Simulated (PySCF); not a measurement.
Gas-phase reaction: H₃SiNH₂ + 2 SiH + N₂H₂ ⇌ 3 HSiNH₂

Computed with PySCF and rigid-rotor harmonic-oscillator thermochemistry at 1 bar. † marks an energy on the PBE0/def2-TZVP geometry and frequencies; other levels use their own. MP2 freezes the core. 6-31G* has spherical d functions here. Open shells (unrestricted): SiH (multiplicity 2); the rest are closed-shell singlets. Spin-orbit splitting is ignored; it lowers the true energy and changes the entropy of SiH. B3LYP is the form with VWN-RPA correlation. H₃SiNH₂, HSiNH₂: computed as isolated molecules; such fragments, hydroxides, amides, oligomers or adducts are transient or little studied in the gas. MP2 isn't extrapolated to the basis-set limit.

| level | ΔH°(298 K), kJ |
|---|---|
| B3LYP/def2-TZVP† | (withheld) |
| BLYP/def2-TZVP† | -540 |
| HF/6-31G* | -407 |
| MP2/def2-SVP† | -528 |
| MP2/def2-TZVPP† | (withheld) |
| PBE/def2-SVP | (withheld) |
| r2SCAN/def2-TZVP† | -556 |
| ωB97X-V/def2-TZVP† | (withheld) |

**Question.** Complete the blanks.

**Answer.** 
- B3LYP/def2-TZVP†, ΔH°(298 K), kJ: -545
- MP2/def2-TZVPP†, ΔH°(298 K), kJ: -573
- PBE/def2-SVP, ΔH°(298 K), kJ: -555
- ωB97X-V/def2-TZVP†, ΔH°(298 K), kJ: -551
